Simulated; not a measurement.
## Habitual settings against a tight run: LiNbO3 (P1, 10 atoms in the cell)

Self-consistent single point.

```yaml
crystal:
  lattice:
    - [2.63472, 1.52116, 4.63437]
    - [-2.63472, 1.52116, 4.63437]
    - [0.00000, -3.04231, 4.63437]
  atoms:
    - { symbol: Li, position: [0.24547, 0.25822, 0.24833] }
    - { symbol: Li, position: [0.75503, 0.74085, 0.74029] }
    - { symbol: Nb, position: [0.50141, 0.50879, 0.49476] }
    - { symbol: Nb, position: [0.99684, 0.98524, 0.01693] }
    - { symbol: O, position: [0.13027, 0.37870, 0.75367] }
    - { symbol: O, position: [0.87601, 0.62241, 0.25468] }
    - { symbol: O, position: [0.73671, 0.13073, 0.37667] }
    - { symbol: O, position: [0.25477, 0.87229, 0.62297] }
    - { symbol: O, position: [0.38920, 0.73697, 0.12528] }
    - { symbol: O, position: [0.61428, 0.26579, 0.86642] }
```

Computed with PBEsol, default PAW files made with PBE (plane waves).

Base settings: basis.ecutwfc = 420 eV; kpoints.mp_grid.grid = 5 5 5; hamiltonian.xc = pbesol; hamiltonian.pseudopotentials = {kind: paw} (the program's default PAW files); scf.occupations.method = fixed.

Tight run (finer mesh or higher cutoff; not a proven limit): basis.ecutwfc: 420 eV → 590 eV; kpoints.mp_grid.grid: 5 5 5 → 7 7 7; scf.convergence.dr2_threshold: default (1e-07 eV) → 1e-09 eV. It gave top of the valence band (on the code's own zero) 6.86 eV; gap on the k-point mesh 2.24 eV; pressure -10.85 GPa; largest force (vector length) 1.978 eV/Å.

Quick runs, as changes from the base:
- A: the base itself
- B: kpoints.mp_grid.grid: 5 5 5 → 4 4 4
- C: basis.ecutwfc: 420 eV → 210 eV; kpoints.mp_grid.grid: 5 5 5 → 4 4 4; hamiltonian.xc: pbesol → lda; scf.convergence.dr2_threshold: default (1e-07 eV) → 0.001 eV [LDA (PW92)]
- D: basis.ecutwfc: 420 eV → 250 eV; kpoints.mp_grid.grid: 5 5 5 → 6 6 6
- E: basis.ecutwfc: 420 eV → 335 eV; kpoints.mp_grid.grid: 5 5 5 → 6 6 6; scf.occupations.method: fixed → cold; scf.occupations.width: default → 0.136 eV
- F: basis.ecutwfc: 420 eV → 210 eV; kpoints.mp_grid.grid: 5 5 5 → 2 2 2; scf.convergence.dr2_threshold: default (1e-07 eV) → 0.001 eV

Dashes: energy of C, another energy zero.

Gaps are read on each run's own mesh, which may miss the band edges.

† marks runs with another functional, U, potentials or spin treatment: their distance from the tight run is not a convergence error alone.

The count of work is k-points × plane waves × bands × iterations; it is no time. 

Pressures in the table are the program's without its Pulay estimate, at a fixed set of plane waves; the tight run's value above holds the estimate.

The starting cell comes from a database of computed structures (which also holds hypothetical and non-ambient phases and stackings), without a prior relaxation at this level. Its atoms were displaced at random from the sites of space group no. 167. In the base run, with a pressure of about -11 GPa the cell is away from its equilibrium volume at this level. In the base run, forces exceed 1 eV/Å.

```tsv
run	energy less tight (meV/atom)	pressure less tight (GPa)	largest miss in a force vector (eV/Å)	gap on the mesh less tight (eV)	count of work / tight
A	3.7	-0.65	0.002	0.008	0.17
B	4.0	-0.66	0.006	-0.009	0.095
C†	–	-177.27	1.019	0.030	0.022
D	1156.2	-76.65	0.234	-0.044	0.15
E	98.3	-10.31	0.039	-0.013	0.21
F	3305.9	-167.98	1.012	-0.054	0.0050
```

Among the runs at the tight run's level, the energy misses run from 3.7 to 3305.9 meV/atom.

Keys are those of the program.
